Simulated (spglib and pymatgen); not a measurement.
```
CELL_PARAMETERS angstrom
     -2.82048     2.82048     5.74929
      2.82048    -2.82048     5.74929
      2.82048     2.82048    -5.74929
ATOMIC_POSITIONS crystal
  Li 0.00000 0.00000 0.00000
  Li 0.75000 0.25000 0.50000
  Ho 0.25000 0.75000 0.50000
  Ho 0.50000 0.50000 0.00000
  Se 0.74625 0.74625 0.00000
  Se 0.49625 0.99625 0.50000
  Se 0.00375 0.50375 0.50000
  Se 0.25375 0.25375 0.00000
```

Problem. Convert this structure to an XYZ file.

Solution. 
```xyz
8
Lattice="-2.8205 2.8205 5.7493 2.8205 -2.8205 5.7493 2.8205 2.8205 -5.7493" Properties=species:S:1:pos:R:3 pbc="T T T"
Li     0.0000     0.0000     0.0000
Li     0.0000     2.8205     2.8746
Ho     2.8205     0.0000     2.8746
Ho     0.0000     0.0000     5.7493
Se     0.0000     0.0000     8.5808
Se     2.8205     0.0000     5.7062
Se     2.8205     0.0000     0.0431
Se     0.0000     0.0000     2.9178
```

The structure is the DFT-relaxed one (GGA, GGA+U or r2SCAN) of Materials Project entry mp-33322. Analysis: spglib and pymatgen, 0.01 Å.
